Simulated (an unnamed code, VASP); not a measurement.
## Cross-check of NiSb (Breithauptite) between VASP and the unnamed code

One calculation is typed for both programs; each brings its own data sets and cutoff. How far apart do they land?

Method: plane waves, with VASP 6.6.1 beside it; relaxation of cell and atoms at PBE and relaxation of cell and atoms at r2SCAN with rVV10, in the unnamed code.

The database entry behind the starting cell differs from later determinations by our own check (c about 0.3 % short), so it need not match the best structure at ambient conditions.

## 1. Set-up

It takes space group P6_3/mmc (No. 194, hexagonal). Conventional cell: a = 3.967 Å, b = 3.967 Å, c = 5.171 Å, α = 90.00°, β = 90.00°, γ = 120.00°. Sb has 6 Ni at 2.63 Å nearest. Nearest to Ni lie 2 Ni at 2.59 Å and 6 Sb at 2.63 Å. Farther neighbours are not listed.

## 2. VASP: relaxation of cell and atoms, PBE

The relaxed volume is the usual yardstick between codes: its relative difference is about their pressure difference at one cell divided by the bulk modulus.

Lines of VASP's logs that name or quote its potential files are left out.

The input, INCAR:

```
SYSTEM = NiSb
PREC = Accurate
ENCUT = 450
EDIFF = 1E-06
NELM = 100
ISMEAR = 0
SIGMA = 0.05
LREAL = .FALSE.
ALGO = Normal
GGA = PE
NBANDS = 23
ISPIN = 2
MAGMOM = 0 0 0 0
LASPH = .TRUE.
LMAXMIX = 4
LORBIT = 11
LWAVE = .FALSE.
LCHARG = .FALSE.
KPAR = 8
IBRION = 2
NSW = 50
ISIF = 3
EDIFFG = -0.006
```

The input, POSCAR:

```
NiSb
1.0
    3.9668936185      0.0000000000      0.0000000000
   -1.9834468093      3.4354306478      0.0000000000
    0.0000000000      0.0000000000      5.1706963663
Sb Ni
2 2
Direct
    0.6666666667      0.3333333333      0.7500000000
    0.3333333333      0.6666666667      0.2500000000
    0.0000000000      0.0000000000      0.5000000000
    0.0000000000      0.0000000000      0.0000000000
```

The input, KPOINTS:

```
Automatic mesh
0
Gamma
12 12 8
0 0 0
```

The projector-augmented-wave data sets are Sb and Ni (PBE family, release 64).

Started as:

```sh
mpirun -np 8 vasp_std
```

Numbers of over 12 decimals in the logs are rounded to 6 here.

The program printed:

```text
[banner, memory and clock lines left out]
running    8 mpi-ranks, on    1 nodes
 distrk:  each k-point on    1 cores,    8 groups
 distr:  one band on    1 cores,    1 groups

 POSCAR found type information on POSCAR SbNi
 POSCAR found :  2 types and       4 ions
|                                                                             |
|           W    W    AA    RRRRR   N    N  II  N    N   GGGG   !!!           |
|           W    W   A  A   R    R  NN   N  II  NN   N  G    G  !!!           |
|           W    W  A    A  R    R  N N  N  II  N N  N  G       !!!           |
|           W WW W  AAAAAA  RRRRR   N  N N  II  N  N N  G  GGG   !            |
|           WW  WW  A    A  R   R   N   NN  II  N   NN  G    G                |
|           W    W  A    A  R    R  N    N  II  N    N   GGGG   !!!           |
|                                                                             |
|     For optimal performance we recommend to set                             |
|       NCORE = 2 up to number-of-cores-per-socket                            |
|     NCORE specifies how many cores store one orbital (NPAR=cpu/NCORE).      |
|     This setting can greatly improve the performance of VASP for DFT.       |
|     The default, NCORE=1 might be grossly inefficient on modern             |
|     multi-core architectures or massively parallel machines. Do your        |
|     Unfortunately you need to use the default for GW and RPA                |
|     calculations (for HF NCORE is supported but not extensively tested      |
|     yet).                                                                   |
|                                                                             |

 LDA part: xc-table for (Slater+PW92), standard interpolation
 POSCAR, INCAR and KPOINTS ok, starting setup
 FFT: planning ... GRIDC
 FFT: planning ... GRID_SOFT
 FFT: planning ... GRID
 WAVECAR not read
 entering main loop
       N       E                     dE             d eps       ncg     rms          rms(c)
DAV:   1     0.158612378299E+03    0.15861E+03   -0.11138E+04  8756   0.119E+03
DAV:   2    -0.134942730053E+02   -0.17211E+03   -0.16364E+03  9209   0.264E+02
DAV:   3    -0.215538394347E+02   -0.80596E+01   -0.78655E+01 10738   0.707E+01
DAV:   4    -0.217201427933E+02   -0.16630E+00   -0.16613E+00  9826   0.973E+00
DAV:   5    -0.217259865672E+02   -0.58438E-02   -0.58435E-02 11440   0.190E+00    0.131E+01
DAV:   6    -0.245869720147E+02   -0.28610E+01   -0.26381E+01  9930   0.902E+01    0.180E+01
DAV:   7    -0.203446688959E+02    0.42423E+01   -0.10492E+01 10336   0.634E+01    0.321E+00
DAV:   8    -0.203588949247E+02   -0.14226E-01   -0.93129E-01 12709   0.895E+00    0.247E+00
DAV:   9    -0.203116200512E+02    0.47275E-01   -0.17773E-01 10212   0.671E+00    0.465E-01
DAV:  10    -0.203118859122E+02   -0.26586E-03   -0.51152E-03 10210   0.661E-01    0.363E-01
DAV:  11    -0.203117111048E+02    0.17481E-03   -0.75492E-04  9485   0.192E-01    0.874E-02
DAV:  12    -0.203116835671E+02    0.27538E-04   -0.21055E-04 12876   0.215E-01    0.553E-02
DAV:  13    -0.203116818035E+02    0.17635E-05   -0.18232E-05  9594   0.317E-02    0.391E-02
DAV:  14    -0.203116799310E+02    0.18725E-05   -0.88746E-06 10351   0.201E-02    0.807E-03
DAV:  15    -0.203116790854E+02    0.84561E-06   -0.79311E-07  6374   0.721E-03
   1 F= -.20311679E+02 E0= -.20310651E+02  d E =-.203117E+02  mag=    -0.0000
[...]
2 F= -.20311804E+02 E0= -.20310767E+02  d E =-.125282E-03  mag=     0.0000
[...]
3 F= -.20311814E+02 E0= -.20310769E+02  d E =-.134502E-03  mag=     0.0000
[...]
4 F= -.20311779E+02 E0= -.20310732E+02  d E =0.345075E-04  mag=    -0.0000
 trial-energy change:    0.000035  1 .order    0.000036   -0.000060    0.000133
 step:   0.3534(harm=  0.3534)  dis= 0.00000  next Energy=   -20.311823 (dE=-0.943E-05)
 bond charge predicted
       N       E                     dE             d eps       ncg     rms          rms(c)
DAV:   1    -0.203124465839E+02   -0.66711E-03   -0.59938E-03 10217   0.111E+00    0.237E-01
DAV:   2    -0.203136968302E+02   -0.12502E-02   -0.10666E-02 10217   0.188E+00    0.369E-01
DAV:   3    -0.203118396139E+02    0.18572E-02   -0.48424E-03 10231   0.131E+00    0.431E-02
DAV:   4    -0.203118193833E+02    0.20231E-04   -0.13420E-04  9363   0.877E-02    0.137E-02
DAV:   5    -0.203118171626E+02    0.22207E-05   -0.66037E-06 10776   0.401E-02    0.402E-03
DAV:   6    -0.203118172512E+02   -0.88619E-07   -0.99804E-07  4923   0.798E-03
   5 F= -.20311817E+02 E0= -.20310772E+02  d E =-.366336E-05  mag=     0.0000
 curvature:  -0.23 expect dE=-0.191E-06 dE for cont linesearch -0.582E-07
 trial: gam= 0.02169 g(F)=  0.917E-46 g(S)=  0.814E-06 ort =-0.419E-05 (trialstep = 0.976E+00)
 search vector abs. value=  0.665E-06
 reached required accuracy - stopping structural energy minimisation
```

Parts of OUTCAR (step 2):

```text
ion  position               nearest neighbor table
   1  0.667  0.333  0.750-   3 2.63   4 2.63   3 2.63   4 2.63   3 2.63   4 2.63   2 3.45   2 3.45
                             2 3.45   2 3.45   2 3.45   2 3.45
   2  0.333  0.667  0.250-   3 2.63   4 2.63   3 2.63   4 2.63   3 2.63   4 2.63   1 3.45   1 3.45
                             1 3.45   1 3.45   1 3.45   1 3.45
   3  0.000  0.000  0.500-   4 2.59   4 2.59   1 2.63   2 2.63   1 2.63   2 2.63   1 2.63   2 2.63

  LATTYP: Found a hexagonal cell.
 ALAT       =     3.9668936185
 C/A-ratio  =     1.3034623218

 Subroutine GETGRP returns: Found 24 space group operations
 (whereof 12 operations were pure point group operations)

The static configuration has the point symmetry D_3d.
 The point group associated with its full space group is D_6h.

 Found     95 irreducible k-points:

   k-points           NKPTS =     95   k-points in BZ     NKDIM =     95   number of bands    NBANDS=     23

   dimension x,y,z NGX =    28 NGY =   28 NGZ =   36
   dimension x,y,z NGXF=    56 NGYF=   56 NGZF=   72

   ENCUT  =  450.0 eV  33.07 Ry    5.75 a.u.   6.86  6.86  8.94*2*pi/ulx,y,z

   NELECT =      30.0000    total number of electrons

 k-points in reciprocal lattice and weights: Automatic mesh
   0.00000000  0.00000000  0.00000000       0.001
   0.08333333 -0.00000000  0.00000000       0.005
   0.16666667 -0.00000000  0.00000000       0.005
   0.25000000 -0.00000000  0.00000000       0.005
   0.33333333 -0.00000000  0.00000000       0.005
   0.41666667 -0.00000000  0.00000000       0.005
   0.50000000 -0.00000000  0.00000000       0.003
   0.08333333  0.08333333  0.00000000       0.005
   0.16666667  0.08333333  0.00000000       0.010
[...]
0.33333333  0.25000000  0.50000000       0.010
   0.33333333  0.33333333  0.50000000       0.002

 average (electrostatic) potential at core
       1 -83.4009       2 -83.4009       3 -81.8156       4 -81.8156

 E-fermi :   9.6553

 spin component 1
 k-point     1 :       0.0000    0.0000    0.0000
  band No.  band energies     occupation
    ...
      9       7.6132      1.00000
     10       7.6132      1.00000
     11       8.3713      1.00000
     12       8.3713      1.00000
     13       9.6276      0.78275
     14      10.1985      0.00000
     15      10.1985      0.00000
     16      12.0323      0.00000
     17      12.0323      0.00000
     18      12.7246      0.00000
    ...

 k-point     2 :       0.0833   -0.0000    0.0000
  band No.  band energies     occupation
    ...
     10       7.6287      1.00000
     11       8.3664      1.00000
     12       8.3718      1.00000
     13       9.5396      0.99947
     14       9.6014      0.93623
     15       9.8890      0.00000
     16      11.5666      0.00000
     17      12.3161      0.00000
     18      13.4161      0.00000
     19      13.5984      0.00000
    ...

 k-point     3 :       0.1667   -0.0000    0.0000
  band No.  band energies     occupation
    ...
     11       8.3539      1.00000
     12       8.3732      1.00000
     13       8.5517      1.00000
     14       9.2909      1.00000
     15       9.5144      0.99997
     16      11.0091      0.00000
     17      12.8017      0.00000
     18      12.9334      0.00000
     19      14.2502      0.00000
     20      15.2342      0.00000
    ...

 k-point     4 :       0.2500   -0.0000    0.0000
  band No.  band energies     occupation
    ...
     11       7.9844      1.00000
     12       8.3384      1.00000
     13       8.3756      1.00000
     14       8.6859      1.00000
     15       9.3280      1.00000
     16      10.4183      0.00000
     17      12.1235      0.00000
     18      13.1693      0.00000
     19      13.7857      0.00000
     20      15.5856      0.00000
    ...

 k-point     5 :       0.3333   -0.0000    0.0000
  band No.  band energies     occupation
    ...
     11       7.7939      1.00000
     12       8.1655      1.00000
     13       8.3240      1.00000
     14       8.3787      1.00000
     15       8.9589      1.00000
     16       9.8434      0.00000
     17      11.3447      0.00000
     18      13.3578      0.00000
     19      13.3762      0.00000
     20      15.3523      0.00000
    ...

 k-point     6 :       0.4167   -0.0000    0.0000
  band No.  band energies     occupation
    ...
     12       7.8405      1.00000
     13       8.3118      1.00000
     14       8.3816      1.00000
     15       8.4225      1.00000
     16       9.4072      1.00000
     17      10.8924      0.00000
     18      13.1233      0.00000
     19      13.4729      0.00000
     20      15.0582      0.00000
     21      15.0818      0.00000
    ...

  Total       -0.0030269     -0.0030269      0.0070113      0.0000000      0.0000000     -0.0000000
  in kB       -0.0688516     -0.0688516      0.1594845      0.0000000      0.0000000     -0.0000000
  external PRESSURE =       0.0072604 kB  Pullay stress =       0.0000000 kB

  energy-cutoff  :      450.00
  volume of cell :       70.44
      direct lattice vectors                 reciprocal lattice vectors
     3.970510113 -0.000000000 -0.000000000     0.251856807  0.145409595  0.000000000
    -1.985255056  3.438562624 -0.000000000     0.000000000  0.290819191  0.000000000
     0.000000000 -0.000000000  5.159030301     0.000000000  0.000000000  0.193834876

 POSITION                                       TOTAL-FORCE (eV/Angst)
 -----------------------------------------------------------------------------------
      1.98526      1.14619      3.86927         0.000000     -0.000000      0.000000
     -0.00000      2.29238      1.28976        -0.000000      0.000000     -0.000000
      0.00000     -0.00000      2.57952         0.000000     -0.000000      0.000000
      0.00000     -0.00000     -0.00000         0.000000     -0.000000      0.000000
 -----------------------------------------------------------------------------------
    total drift:                               -0.000000      0.000000      0.000000

  FREE ENERGIE OF THE ION-ELECTRON SYSTEM (eV)
  ---------------------------------------------------
  free  energy   TOTEN  =       -20.3118172512 eV

  energy  without entropy=      -20.3097267418  energy(sigma->0) =      -20.31077200

 reached required accuracy - stopping structural energy minimisation

 total charge
# of ion       s       p       d       tot
------------------------------------------
    1        1.135   1.205   0.071   2.410
    2        1.135   1.205   0.071   2.410
    3        0.440   0.460   8.452   9.351
    4        0.440   0.460   8.452   9.351
--------------------------------------------------
tot          3.150   3.329  17.045  23.523

 magnetization (x)
# of ion       s       p       d       tot
------------------------------------------
    1        0.000   0.000  -0.000   0.000
    2        0.000   0.000  -0.000   0.000
    3        0.000   0.000   0.000   0.000
    4        0.000   0.000   0.000   0.000
--------------------------------------------------
tot          0.000   0.000   0.000   0.000

[... 2 further parts left out ...]
```

This run allows spin, but its moments start at zero, where symmetry between the spins tends to hold them, although Ni can carry a moment.

(Continued in part 2 of 2.)

[Lines on the potential files, build, host, timing and source positions are cut from VASP's logs without a mark.]

[Logs are printed without paths, hosts, clocks, repeated set-up lines and the standing remarks that a program may print on its own settings, such as how far it seeks lower states.]

[Hosts, paths, dates, database ids (printed as entryN), source tags and the programs' standing remarks are cut or masked in the printed files.]
